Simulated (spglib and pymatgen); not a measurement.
This cell was written in a non-standard basis with a shifted origin.

```
Nb2CuS4
1.0
   -1.46700     2.84801    -1.11732
   -1.57926     0.02949    -3.00278
  -12.40400    -0.54203     4.60151
Cu Nb S
1 2 4
Cartesian
 -5.98565  -0.01116  -1.19500
 -9.89378   2.08020  -1.03588
 -1.76044   0.02459  -1.50001
 -4.11323   0.56922  -2.17407
 -7.49550   1.54967  -0.38562
-10.17561   0.71895   1.01578
-13.88962   0.84164   1.05350
```

Problem. What is the symmetry of this crystal? Give space group, standard cell and sites.

Solution. Trigonal, point group 3m, Pearson symbol hP7; the primitive cell holds 7 atoms. Sites, in one of the equivalent choices of origin:

Space group P3m1 (No. 156); a = 3.393 Å, b = 3.393 Å, c = 12.799 Å, α = 90.00°, β = 90.00°, γ = 120.00°

```tsv
atom	site	symmetry	x	y	z
Nb	1b	3m.	0.3333	0.6667	0.7587
Nb	1a	3m.	0.0000	0.0000	0.2420
Cu	1b	3m.	0.3333	0.6667	0.5355
S	1b	3m.	0.3333	0.6667	0.3643
S	1a	3m.	0.0000	0.0000	0.6322
S	1a	3m.	0.0000	0.0000	0.8773
S	1b	3m.	0.3333	0.6667	0.1240
```

The structure is the DFT-relaxed one (GGA, GGA+U or r2SCAN) of Materials Project entry mp-1220691. Analysis: spglib and pymatgen, 0.01 Å.
